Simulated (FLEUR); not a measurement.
# A self-consistent single point of SnPt (P1, 4 atoms in the cell) with FLEUR

Level of theory: LDA (Perdew-Zunger), all-electron FLAPW (FLEUR), scalar-relativistic valence run with FLEUR.

This input was run:

Input of the input generator:

```
SnPt
&input film=f /
7.8311574558 -0.0000000266 0.0000000000
-3.9155787049 6.7819813110 0.0000000000
0.0000000000 0.0000000000 10.3473465735
1.0
1.0 1.0 1.0

4
50 0.6568820000 0.3277610000 0.7441410000
50 0.3328290000 0.6788220000 0.2513190000
78 -0.0046950000 -0.0128320000 0.4970990000
78 0.0149840000 0.0062500000 0.0074400000

&comp jspins=1 /
&exco xctyp='pz' /
&kpt div1=5 div2=5 div3=4 gamma=t /
&end /
```

```xml
<?xml version="1.0" encoding="UTF-8" standalone="no"?>
<fleurInput fleurInputVersion="0.39">
   <comment>
      SnPt                                                                                                
   </comment>
   <calculationSetup>
      <cutoffs Kmax="4.4" Gmax="15.4" GmaxXC="15.4" numbands="0"/>
      <scfLoop itmax="80" minDistance="0.00001" maxIterBroyd="15" imix="Anderson" alpha="0.05" precondParam="0.0" spinf="2.0"/>
      <coreElectrons ctail="T" frcor="F" kcrel="0" coretail_lmax="0"/>
      <xcFunctional name="pz" relativisticCorrections="F"/>
      <magnetism jspins="1"/>
      <soc l_soc="F" theta="0.0" phi="0.0" spav="F"/>
      <expertModes spex="0" secvar="F"/>
      <geometryOptimization l_f="T" forcealpha="1.0" forcemix="BFGS" epsdisp="0.00001" epsforce="0.00001"/>
      <ldaU l_linMix="F" mixParam="0.05" spinf="1.0"/>
   </calculationSetup>
   <cell>
      <bzIntegration valenceElectrons="60.0" mode="hist" fermiSmearingEnergy="0.00367493">
         <kPointListSelection listName="default-1"/>
         <!-- k-points included here -->
         <xi:include xmlns:xi="http://www.w3.org/2001/XInclude" href="kpts.xml"> </xi:include>
      </bzIntegration>
      <!-- symmetry operations included here -->
      <xi:include xmlns:xi="http://www.w3.org/2001/XInclude" href="sym.xml"> </xi:include>
      <bulkLattice scale="1.0">
         <bravaisMatrix>
            <row-1>    7.8311574557999997    -0.0000000266000000     0.0000000000000000</row-1>
            <row-2>   -3.9155787049000002     6.7819813110000000     0.0000000000000000</row-2>
            <row-3>    0.0000000000000000     0.0000000000000000    10.3473465734999994</row-3>
         </bravaisMatrix>
      </bulkLattice>
   </cell>
   <atomSpecies>
      <species name="Tin (Sn)" element="Sn" atomicNumber="50">
         <mtSphere radius="2.31" gridPoints="813" logIncrement="0.016"/>
         <atomicCutoffs lmax="10" lnonsphr="8"/>
         <electronConfig flipSpins="F">
            <coreConfig>(1s1/2) (2s1/2) (2p1/2) (2p3/2) (3s1/2) (3p1/2) (3p3/2) (4s1/2) (3d3/2) (3d5/2) (4p1/2) (4p3/2)</coreConfig>
            <valenceConfig>(5s1/2) (4d3/2) (4d5/2) (5p1/2) (5p3/2)</valenceConfig>
            <stateOccupation state="(5p1/2)" spinUp="0.3333333333333" spinDown="0.3333333333333"/>
            <stateOccupation state="(5p3/2)" spinUp="0.6666666666667" spinDown="0.6666666666667"/>
         </electronConfig>
         <energyParameters s="5" p="5" d="5" f="4"/>
         <lo type="SCLO" l="2" n="4" eDeriv="0"/>
      </species>
      <species name="Platinum (Pt)" element="Pt" atomicNumber="78">
         <mtSphere radius="2.31" gridPoints="813" logIncrement="0.016"/>
         <atomicCutoffs lmax="10" lnonsphr="8"/>
         <electronConfig flipSpins="F">
            <coreConfig>(1s1/2) (2s1/2) (2p1/2) (2p3/2) (3s1/2) (3p1/2) (3p3/2) (4s1/2) (3d3/2) (3d5/2) (4p1/2) (4p3/2) (5s1/2) (4d3/2) (4d5/2) (4f5/2) (4f7/2)</coreConfig>
            <valenceConfig>(5p1/2) (5p3/2) (6s1/2) (5d3/2) (5d5/2)</valenceConfig>
            <stateOccupation state="(6s1/2)" spinUp="0.5" spinDown="0.5"/>
            <stateOccupation state="(5d3/2)" spinUp="1.8" spinDown="1.8"/>
            <stateOccupation state="(5d5/2)" spinUp="2.7" spinDown="2.7"/>
         </electronConfig>
         <energyParameters s="6" p="6" d="5" f="5"/>
         <lo type="SCLO" l="1" n="5" eDeriv="0"/>
      </species>
   </atomSpecies>
   <atomGroups>
      <atomGroup species="Tin (Sn)">
         <relPos label="                   1">-.3431180000 .3277610000 -.2558590000</relPos>
         <force calculate="T" relaxXYZ="TTT"/>
      </atomGroup>
      <atomGroup species="Tin (Sn)">
         <relPos label="                   2">.3328290000 -.3211780000 .2513190000</relPos>
         <force calculate="T" relaxXYZ="TTT"/>
      </atomGroup>
      <atomGroup species="Platinum (Pt)">
         <relPos label="                   3">-.0046950000 -.0128320000 .4970990000</relPos>
         <force calculate="T" relaxXYZ="TTT"/>
      </atomGroup>
      <atomGroup species="Platinum (Pt)">
         <relPos label="                   4">.0149840000 .0062500000 .0074400000</relPos>
         <force calculate="T" relaxXYZ="TTT"/>
      </atomGroup>
   </atomGroups>
   <output dos="F" band="F" slice="F">
      <checks vchk="F" cdinf="F"/>
      <bandDOS minEnergy="-.5*Htr" maxEnergy="0.5*Htr" sigma="0.015" storeEVData="T"/>
      <vacuumDOS vacdos="F" integ="F" star="F" nstars="0" locx1="0.0" locy1="0.0" locx2="0.0" locy2="0.0" nstm="0" tworkf="0.0"/>
      <unfoldingBand unfoldBand="F" supercellX="1" supercellY="1" supercellZ="1"/>
      <plotting iplot="0" polar="F">
         <plot TwoD="T" vec1="  1.0  0.0  0.0" vec2="  0.0  1.0  0.0" vec3="  0.0  0.0  1.0" zero="  0.0  0.0  0.0" file="plot"/>
      </plotting>
      <chargeDensitySlicing numkpt="0" minEigenval="0.0" maxEigenval="0.0" nnne="0" pallst="F"/>
      <specialOutput eonly="F"/>
      <magneticCircularDichroism mcd="F" energyLo="-10.0" energyUp="0.0"/>
   </output>
  <!-- We include the file relax.xml here to enable relaxations (see documentation) -->
  <xi:include xmlns:xi="http://www.w3.org/2001/XInclude" href="relax.xml"> <xi:fallback/> </xi:include>
</fleurInput>
```

Output, abridged:

```
      Welcome to FLEUR        (www.flapw.de)
      MaX-Release 8.1          (www.max-centre.eu)

 ========== k-point set info ==========
 Selected k-point list: default-1
 k-point list type: mesh
 5 x 5 x 4
 Number of k points: 51

 ------------Calculation Setup---------------------------
           1           3          17          51
 Number of basis functions:          850
 Iteration:     1   Distance:      12.17234028 me/bohr^3
 Iteration:     2   Distance:      10.77850524 me/bohr^3
 Iteration:     3   Distance:       5.14294946 me/bohr^3
 Iteration:     4   Distance:       1.85707664 me/bohr^3
 Iteration:     5   Distance:       1.42042078 me/bohr^3
 Iteration:     6   Distance:       0.47932538 me/bohr^3
   [... 10 lines left out ...]
 Iteration:    17   Distance:       0.00020118 me/bohr^3
 Iteration:    18   Distance:       0.00011465 me/bohr^3
 Iteration:    19   Distance:       0.00005653 me/bohr^3
 Iteration:    20   Distance:       0.00001140 me/bohr^3
 Iteration:    21   Distance:       0.00000714 me/bohr^3
 Reset of history

 Run finished successfully
 Stop message:
   Structural relaxation: new displacements generated

[file out, last iteration]
             iter=     22
          p o t e n t i a l   g e n e r a t o r
[...]
          integral of pseudo charge density inside the slab=        0.000000   0.000000
     coulomb potential in the interstitial region:
          density-coulomb potential integrals
          total density-coulomb potenti   -83918.3517648035
          density-effective potential integrals for spin  1
          total density-effective poten   -8.5264093242E+04
          charge density-energy density integrals
          total charge density-energy d   -1.0140264046E+03
 Updated energy parameters for spin:           1
  Atom    1 5s branch from -4.32 to  1.37 htr. ; e_l =  0.0633
  Atom    1 5p branch from -2.69 to  2.13 htr. ; e_l =  0.2517
  Atom    1 5d branch from -0.28 to  3.48 htr. ; e_l =  0.4395
  Atom    1 4f branch from -9.99 to  2.19 htr. ; e_l =  0.5833
  Atom    1 4d branch from-16.80 to -0.28 htr. ; e_l(l -0.3695
  Atom    2 5s branch from -4.32 to  1.37 htr. ; e_l =  0.0603
  Atom    2 5p branch from -2.69 to  2.13 htr. ; e_l =  0.2481
  Atom    2 5d branch from -0.29 to  3.48 htr. ; e_l =  0.4357
  Atom    2 4f branch from -9.99 to  2.19 htr. ; e_l =  0.5795
  Atom    2 4d branch from-16.80 to -0.29 htr. ; e_l(l -0.3701
  Atom    3 6s branch from -3.20 to  2.05 htr. ; e_l =  0.1560
  Atom    3 6p branch from -1.47 to  3.14 htr. ; e_l =  0.3109
  Atom    3 5d branch from-10.72 to  0.65 htr. ; e_l =  0.2708
  Atom    3 5f branch from -2.06 to  2.87 htr. ; e_l =  0.5967
  Atom    3 5p branch from-18.50 to -1.47 htr. ; e_l(l -1.5696
  Atom    4 6s branch from -3.20 to  2.06 htr. ; e_l =  0.1602
  Atom    4 6p branch from -1.47 to  3.14 htr. ; e_l =  0.3153
  Atom    4 5d branch from-10.71 to  0.65 htr. ; e_l =  0.2741
  Atom    4 5f branch from -2.06 to  2.88 htr. ; e_l =  0.6011
  Atom    4 5p branch from-18.50 to -1.47 htr. ; e_l(l -1.5672
[...]
 fermi energy and band-weighting factors:
at   0.00000   0.00000   0.00000   k-weight:    0.010000
   46 eigenvalues :
   -1.535852   -1.527137   -1.526083   -1.524742   -1.524273   -1.523213   -0.372554   -0.372371
   -0.370716   -0.370554   -0.370493   -0.369767   -0.369642   -0.369587   -0.369173   -0.368880
    0.000066    0.175156    0.192505    0.209265    0.220707    0.223550    0.264674    0.266035
    0.298784    0.298954    0.344485    0.345598    0.456037    0.474819    0.483720    0.550980
    0.584156    0.601570    0.607453    0.614776    0.656029    0.665531    0.737409    0.737788
    0.740396    0.793240    0.826782    0.832035    0.861881    0.863647
   [... 2 blocks of this kind left out ...]

[...]
FERMIE:
          first approx. to ef    (T=0)  :   0.417547 htr   (energy of the highest occ. eigenvalue)
          number of occ. states  (T=0)  :       1528
          first approx. to seigv (T=0)  : -18.471375 htr
          sum of weights of occ. states :  30.000000
          sum of semicore charge        :   0.000000 e
FERHIS:  Fermi-Energy by histogram:
          bandgap                     :   0.000109 htr
          charge neutrality (T=0)     :   0.000000    (zero if the highest occ. eigenvalue is "entirely" occupied)
     EF_NEWTON:  Adjust Fermi-Energy by Newton-Method.
               Number of iterations needed  :   4
               The error in the weight is   :  0.23047E-11
               The error in ef is           : -0.14222E-12 htr
     -->  new fermi energy            :   0.414568 htr
          valence charge              :  60.000000 e
          actual charge blw ef-8kt    :  59.040000 e
          actual charge blw ef+8kt    :  60.000000 e
          number of occ. states       :      1565
          sum of the valence weights  :   30.000000
          entropy         :   0.412436 *kb htr/K =   0.00000 htr/K
          sum of val. single particle energies:       -18.4705843265 htr
 Direct bandgap for spin            1 :    2.7605270303764029E-002  Htr
 at k-point           51  with k-vector   0.40000000000000002       0.80000000000000004       0.75000000000000000
          valence density: spin= 1
[...]
     l-like charge
     atom     s        p        d        f        total
 -->  1    0.87210  0.68373  9.84592  0.02273   11.42918
 -->  2    0.86626  0.70005  9.85045  0.02531   11.44751
 -->  3    0.41985  6.20698  7.25835  0.01580   13.90421
 -->  4    0.41575  6.19779  7.25844  0.01529   13.89038
          total charge for spin  1=   60.000000
          interst. charge =       9.328720
          mt charge=             11.429177   11.447514   13.904209   13.890380
          total charge  =   60.000000
          z= 50.     r(1)=  0.526330E-05     dx= 0.016000     m.t.index= 813
               n    l     j    energy       weight
               1.   0.   0.5-1063.7196      2.0000
               2.   0.   0.5 -160.0751      2.0000
               2.   1.   0.5 -149.5676      2.0000
   [... 9 lines left out ...]
          atom type    1  (spin 1)
          kinetic energy=  0.637008007722E+04     sum of the eigenvalues= -0.371548419756E+04
          0.00630270  electrons lost from core.
   [... 3 blocks of this kind left out ...]

          total charge for spin  1=  256.000000
          interst. charge =       9.346959
          mt charge=             47.422883   47.441205   75.901391   75.887563
          total charge  =  256.000000
          zc=   256.000000     qfix=    1.000000
     t o t a l  e n e r g y
          sum of eigenvalues =            -30079.8373990639
          density-coulomb potential int   -83918.3517648035
          density-effective potential i   -85264.0932419481
          charge density-ex.-corr.energ    -1014.0264045600
          el.-nucl. inter. diff. m.t.       7475.7189585890
          Madelung term for atom type:       -34.5839014956
          el.-nucl. inter. diff. m.t.       7475.9657551137
          Madelung term for atom type:       -34.3394934529
          el.-nucl. inter. diff. m.t.      23157.3669850852
          Madelung term for atom type:       -48.1434070673
          el.-nucl. inter. diff. m.t.      23157.0834396215
          Madelung term for atom type:       -48.5005580268
 ---->    total energy=                   -49220.6489425297 htr
 ---->    (input%tkb*entropy) TS=              0.0015156724 htr
 ---->    free energy=                    -49220.6504582021 htr
      extrapolation for T->0
 ---->    total electron energy=          -49220.6497003659 htr
 ***** TOTAL FORCES ON ATOMS *****
 TOTAL FORCE FOR ATOM TYPE=  1  X= -3.970   Y=  2.223   Z= -2.647
                       FX_TOT= 0.006557 FY_TOT= 0.001874 FZ_TOT= 0.004334
 TOTAL FORCE FOR ATOM TYPE=  2  X=  3.864   Y= -2.178   Z=  2.600
                       FX_TOT= 0.008572 FY_TOT=-0.008456 FZ_TOT=-0.001884
 TOTAL FORCE FOR ATOM TYPE=  3  X=  0.013   Y= -0.087   Z=  5.144
                       FX_TOT=-0.006254 FY_TOT= 0.005254 FZ_TOT= 0.011567
 TOTAL FORCE FOR ATOM TYPE=  4  X=  0.093   Y=  0.042   Z=  0.077
                       FX_TOT=-0.008833 FY_TOT= 0.001310 FZ_TOT=-0.014008
```

The run converged in 21 iterations. FLEUR gives forces in its relaxation mode, with a further iteration, so its stop message speaks of a relaxation.

The starting cell comes from a database of computed structures (which also holds hypothetical and non-ambient phases and stackings), without a prior relaxation at this level. Its atoms were displaced at random from the sites of space group no. 194. Spin-orbit coupling is off. Spin polarisation is off. Values depend on the basis (sphere radii, cutoffs, local orbitals), which need not be converged. The log's line on a gap gives a spacing of levels on this mesh, which the program prints for metals too.

Cost on one core of a shared machine: roughly 20 min.
